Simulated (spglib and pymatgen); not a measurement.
```
ZnGaCuSe3
1.0
    6.65520    -2.00732     0.00000
    6.65520     2.00732     0.00000
   -2.43285     0.00000     5.14652
Zn Ga Cu Se
1 1 1 3
Direct
  0.33633   0.33633   0.33535
  0.66436   0.66436   0.67506
  0.99982   0.99982   0.99355
  0.50044   0.50044   0.75659
  0.83552   0.83552   0.07869
  0.16353   0.16353   0.41076
```

Q: Compute the reciprocal basis b1, b2, b3 (a_i·b_j = 2π δ_ij).

A: rows in 1/Å:
```
 0.4721  -1.5651   0.2231
 0.4721   1.5651   0.2231
 0.0000   0.0000   1.2209
```

Zone volume 1.804 Å⁻³.

Q: How many irreducible k-points remain of a Γ-centred 12×12×10 mesh, with time reversal?

A: 398 of 1440.

Coordinates from mp-1215574 of the Materials Project (computed, not measured). Analysis: spglib and pymatgen, 0.01 Å.
